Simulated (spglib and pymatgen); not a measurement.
## Hf$_{3}$Te$_{2}$ in I4/mmm

Space group I4/mmm (No. 139); a = 3.684 Å, b = 3.684 Å, c = 18.717 Å, α = 90.00°, β = 90.00°, γ = 90.00°

| atom | site | symmetry | x | y | z |
|---|---|---|---|---|---|
| Hf | 4e | 4mm | 0.0000 | 0.0000 | 0.0924 |
| Hf | 2b | 4/mmm | 0.0000 | 0.0000 | 0.5000 |
| Te | 4e | 4mm | 0.0000 | 0.0000 | 0.3375 |

Question: List all atoms of the conventional cell.

Answer: 10 atoms, in fractional coordinates:

```json
[
 {"atom": "Hf", "x": "0.0000", "y": "0.0000", "z": "0.0924"},
 {"atom": "Hf", "x": "0.0000", "y": "0.0000", "z": "0.9076"},
 {"atom": "Hf", "x": "0.5000", "y": "0.5000", "z": "0.4076"},
 {"atom": "Hf", "x": "0.5000", "y": "0.5000", "z": "0.5924"},
 {"atom": "Hf", "x": "0.0000", "y": "0.0000", "z": "0.5000"},
 {"atom": "Hf", "x": "0.5000", "y": "0.5000", "z": "0.0000"},
 {"atom": "Te", "x": "0.0000", "y": "0.0000", "z": "0.3375"},
 {"atom": "Te", "x": "0.0000", "y": "0.0000", "z": "0.6625"},
 {"atom": "Te", "x": "0.5000", "y": "0.5000", "z": "0.1625"},
 {"atom": "Te", "x": "0.5000", "y": "0.5000", "z": "0.8375"}
]
```

Structure: Materials Project mp-28919, relaxed with DFT. Worked out with spglib and pymatgen to 0.01 Å.
